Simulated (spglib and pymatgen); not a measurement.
## Sr₂IrO₄: a form to analyse

```cif
data_Ir2O8Sr4
_chemical_formula_sum 'Sr4 Ir2 O8'
_space_group_name_H-M_alt 'I4/mmm'
_space_group_IT_number 139
_space_group_name_Hall '-I 4 2'
_cell_length_a 3.91604
_cell_length_b 3.91604
_cell_length_c 12.64034
_cell_angle_alpha 90.000
_cell_angle_beta 90.000
_cell_angle_gamma 90.000
loop_
_atom_site_label
_atom_site_type_symbol
_atom_site_symmetry_multiplicity
_atom_site_Wyckoff_symbol
_atom_site_fract_x
_atom_site_fract_y
_atom_site_fract_z
_atom_site_occupancy
Sr1 Sr 4 e 0.00000 0.00000 0.35414 1
Ir1 Ir 2 a 0.00000 0.00000 0.00000 1
O1 O 4 c 0.00000 0.50000 0.00000 1
O2 O 4 e 0.00000 0.00000 0.16259 1
```

Problem. Compute the powder pattern for Cu Kα radiation (λ = 1.54184 Å).

Solution. Simulated powder pattern, Cu Kα, λ = 1.54184 Å (kinematic, ideal powder, no thermal factors, no anomalous dispersion; the 30 strongest lines at most, above 1 %, up to 2θ = 90°):

| 2θ (°) | I/Imax (%) | hkl |
|---|---|---|
| 14.01 | 43 | (002) |
| 23.79 | 20 | (101) |
| 31.18 | 100 | (103) |
| 32.33 | 60 | (110) |
| 35.39 | 6.6 | (112) |
| 42.57 | 22 | (105) |
| 42.93 | 15 | (006) |
| 46.37 | 30 | (200) |
| 48.68 | 7.6 | (202) |
| 52.77 | 4.7 | (211) |
| 54.75 | 20 | (116) |
| 56.94 | 38 | (213) |
| 58.41 | 3.7 | (008) |
| 64.76 | 13 | (215) |
| 65.03 | 16 | (206) |
| 67.67 | 9.3 | (220) |
| 68.35 | 6.4 | (118) |
| 69.50 | 2.7 | (222) |
| 71.34 | 5.2 | (109) |
| 76.38 | 8.4 | (303) |
| 77.00 | 10 | (310) |
| 77.65 | 6.5 | (208) |
| 78.75 | 2.0 | (312) |
| 83.31 | 3.2 | (305) |
| 83.56 | 8.0 | (226) |
| 88.72 | 6.2 | (1 0 11) |
| 89.43 | 6.3 | (219) |

Coordinates from mp-10254 of the Materials Project (computed, not measured). Worked out with spglib and pymatgen to 0.01 Å.
